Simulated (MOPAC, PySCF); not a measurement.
C$_{4}$H$_{11}$B, SMILES `BCCCC`, neutral singlet in the gas phase. 

Cartesian coordinates (Å):
```xyz
16

B      2.7524     0.3654    -0.1363
C      1.3639     0.1982     0.5295
C      0.1492     0.0182    -0.3731
C     -1.1597    -0.1484     0.3839
C     -2.3606    -0.3252    -0.5317
H      3.7198     0.5262     0.5449
H      2.8938     0.3338    -1.3222
H      1.4524    -0.6475     1.2290
H      1.2198     1.0522     1.2076
H      0.0678     0.8768    -1.0467
H      0.3045    -0.8505    -1.0201
H     -1.0786    -1.0090     1.0549
H     -1.3136     0.7224     1.0285
H     -2.4820     0.5372    -1.1900
H     -3.2845    -0.4427     0.0354
H     -2.2448    -1.2072    -1.1646
```
Charge 0, spin multiplicity 1.

All levels are single points at this geometry (CAM-B3LYP-D3(BJ)/def2-TZVP); Pople sets use spherical d functions. Orbital energies aren't observables, and empty levels follow the basis.

M06-2X/6-31G* in PySCF gives gap (eV) = 9.79.

Task: Estimate the gap (eV) from each of these levels: CAM-B3LYP-D3(BJ)/def2-TZVP in PySCF; PBE-D3(BJ)/def2-TZVP in PySCF; TPSSh-D3(BJ)/def2-TZVP in PySCF; B3LYP/6-311+G** in PySCF; B3LYP/6-31G* in PySCF; BP86/6-31G* in PySCF; SVWN5/6-31G* in PySCF; HF/6-31G* in PySCF; HF/STO-3G in PySCF; AM1 in MOPAC; PM6 in MOPAC; PM7 in MOPAC.

Result: 
```json
[
 {"level": "CAM-B3LYP-D3(BJ)/def2-TZVP in PySCF", "gap (eV)": "9.85"},
 {"level": "PBE-D3(BJ)/def2-TZVP in PySCF", "gap (eV)": "4.96"},
 {"level": "TPSSh-D3(BJ)/def2-TZVP in PySCF", "gap (eV)": "6.22"},
 {"level": "B3LYP/6-311+G** in PySCF", "gap (eV)": "6.89"},
 {"level": "B3LYP/6-31G* in PySCF", "gap (eV)": "7.11"},
 {"level": "BP86/6-31G* in PySCF", "gap (eV)": "5.12"},
 {"level": "SVWN5/6-31G* in PySCF", "gap (eV)": "4.87"},
 {"level": "HF/6-31G* in PySCF", "gap (eV)": "14.91"},
 {"level": "HF/STO-3G in PySCF", "gap (eV)": "17.69"},
 {"level": "AM1 in MOPAC", "gap (eV)": "12.72"},
 {"level": "PM6 in MOPAC", "gap (eV)": "10.96"},
 {"level": "PM7 in MOPAC", "gap (eV)": "10.68"}
]
```
